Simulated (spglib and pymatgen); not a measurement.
A powder of Lu2Pd2Pb is tetragonal.

Simulated powder pattern, Cu Kα, λ = 1.54184 Å (kinematic, ideal powder, no thermal factors, no anomalous dispersion; the 18 strongest lines at most, above 1 %, up to 2θ = 90°):

| 2θ (°) | I/Imax (%) |
|---|---|
| 25.83 | 6.9 |
| 29.95 | 15 |
| 32.85 | 17 |
| 34.26 | 50 |
| 36.24 | 100 |
| 36.85 | 65 |
| 45.04 | 6.3 |
| 48.68 | 9.3 |
| 51.26 | 16 |
| 53.11 | 8.3 |
| 55.48 | 14 |
| 56.86 | 16 |
| 64.79 | 25 |
| 67.24 | 16 |
| 70.92 | 13 |
| 73.70 | 6.1 |
| 83.85 | 8.4 |
| 86.66 | 8.4 |

Question: Index the lines and give the lattice centring and cell parameters.

Answer: Centring P, a = b = 7.7124 Å, c = 3.5646 Å, α = β = γ = 90.00°. Lines: 25.83° (210), 29.95° (111), 32.85° (220), 34.26° (201), 36.24° (211), 36.85° (310), 45.04° (311), 48.68° (410), 51.26° (002), 53.11° (420), 55.48° (411), 56.86° (331), 64.79° (312), 67.24° (511), 70.92° (521), 73.70° (600), 83.85° (621), 86.66° (213). The structure behind the pattern has space group P4/mbm (No. 127); the lines alone need not fix it.

The structure is the DFT-relaxed one (GGA, GGA+U or r2SCAN) of Materials Project entry mp-31091. (spglib and pymatgen; tolerance 0.01 Å.)
